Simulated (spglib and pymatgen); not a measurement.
TmP5 structure problem

TmP5: monoclinic, a = 4.9241 Å, b = 9.3214 Å, c = 5.3102 Å, α = 90.00°, β = 102.41°, γ = 90.00°.

Q: Give the spacings of the planes (1 2 -1) and (2 0 -1) and the angle between them.

A: d(1 2 -1) = 3.026 Å, d(2 0 -1) = 2.386 Å, angle between normals 45.1°; both lie in the zone [-2 -1 -4].

Q: Give the spacings of the planes (1 -1 1) and (0 3 -1) and the angle between them.

A: d(1 -1 1) = 3.027 Å, d(0 3 -1) = 2.665 Å, angle between normals 130.4°; both lie in the zone [-2 1 3].

Q: Compute d for (210) and (001) and their interplanar angle.

A: d(210) = 2.328 Å, d(001) = 5.186 Å, angle between normals 78.0°; both lie in the zone [1 -2 0].

Structure: Materials Project mp-9852, relaxed with DFT. Analysis: spglib and pymatgen, 0.01 Å.
